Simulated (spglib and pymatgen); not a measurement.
Space group Fm-3m (No. 225); a = b = c = 9.0343 Å, α = β = γ = 90.00°

```tsv
atom	site	symmetry	x	y	z
Mn	4a	m-3m	0.0000	0.0000	0.0000
Cu	24d	m.mm	0.0000	0.2500	0.2500
O	32f	.3m	0.1397	0.1397	0.1397
```

Do the factor-group analysis of the Γ-point phonons.

Point group m-3m, 15 atoms in the primitive cell, 45 modes. Γ = A1g + Eg + T1g + 2T2g + 2A2u + 2Eu + 6T1u + 3T2u. Acoustic: T1u. IR active: 5T1u. Raman active: A1g + Eg + 2T2g. Silent: T1g + 2A2u + 2Eu + 3T2u. (Labels as in phonopy's character tables, standard setting.)

Coordinates from mp-754068 of the Materials Project (computed, not measured). Worked out with spglib and pymatgen to 0.01 Å.
